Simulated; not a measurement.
Input file for the program: R-PBE/def2-TZVPP on C2H6Ge (SMILES [CH3][Ge][CH3]), a point of a torsion scan.

Input for the program:
```yaml
crystal:
  periodic: [false, false, false]
  atoms:
    - {symbol: C, position_ang: [1.49811013, -0.03304943, 0.07640249]}
    - {symbol: Ge, position_ang: [0.00946092, 0.20673974, -1.29197426]}
    - {symbol: C, position_ang: [-1.50297860, 0.22366546, 0.06443193]}
    - {symbol: H, position_ang: [2.04005455, -0.95769425, -0.12612587]}
    - {symbol: H, position_ang: [2.22350805, 0.77622041, -0.01495958]}
    - {symbol: H, position_ang: [1.15168627, -0.06283248, 1.10720078]}
    - {symbol: H, position_ang: [-1.49832682, -0.69804329, 0.64578833]}
    - {symbol: H, position_ang: [-2.48499308, 0.32682672, -0.39573936]}
    - {symbol: H, position_ang: [-1.36971916, 1.05113234, 0.76112169]}
basis:
  gaussian:
    orbitals: def2-TZVPP
hamiltonian:
  xc: {name: PBE}
scf: {lower_state_search: off}
```

Question: Predict the final total energy.

Answer: -2156.3914 hartree.
